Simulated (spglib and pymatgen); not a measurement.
A powder of Ta₃(Ni₁₀B₃)₂ is cubic.

Simulated powder pattern, Cu Kα, λ = 1.54184 Å (kinematic, ideal powder, no thermal factors, no anomalous dispersion; the 18 strongest lines at most, above 1 %, up to 2θ = 90°):

| 2θ (°) | I/Imax (%) |
|---|---|
| 14.62 | 11 |
| 16.90 | 5.8 |
| 23.99 | 33 |
| 28.21 | 12 |
| 38.37 | 35 |
| 42.19 | 79 |
| 44.89 | 100 |
| 49.12 | 41 |
| 51.53 | 7.9 |
| 55.38 | 17 |
| 58.34 | 10 |
| 66.71 | 12 |
| 72.00 | 6.8 |
| 74.58 | 9.7 |
| 77.14 | 40 |
| 79.03 | 15 |
| 87.14 | 5.9 |
| 89.00 | 5.5 |

Q: What lattice and cell parameters give these lines?

A: With 1/d² = (h² + k² + l²)/a², the values of sin²θ stand in the ratios 3 : 4 : 8 : 11 : 20 : 24 : 27 : 32 : 35 : 40 : 44 : 56 : 64 : 68 : 72 : 75 : 88 : 91. Centring F, a = 10.492 Å, b = 10.492 Å, c = 10.492 Å, α = 90.00°, β = 90.00°, γ = 90.00°. Lines: 14.62° (111), 16.90° (200), 23.99° (220), 28.21° (311), 38.37° (420), 42.19° (422), 44.89° (511)+(333), 49.12° (440), 51.53° (531), 55.38° (620), 58.34° (622), 66.71° (642), 72.00° (800), 74.58° (644)+(820), 77.14° (660)+(822), 79.03° (751)+(555), 87.14° (664), 89.00° (931). The structure behind the pattern has space group Fm-3m (No. 225); the lines alone need not fix it.

The structure is the DFT-relaxed one (GGA, GGA+U or r2SCAN) of Materials Project entry mp-1194177. (spglib and pymatgen; tolerance 0.01 Å.)
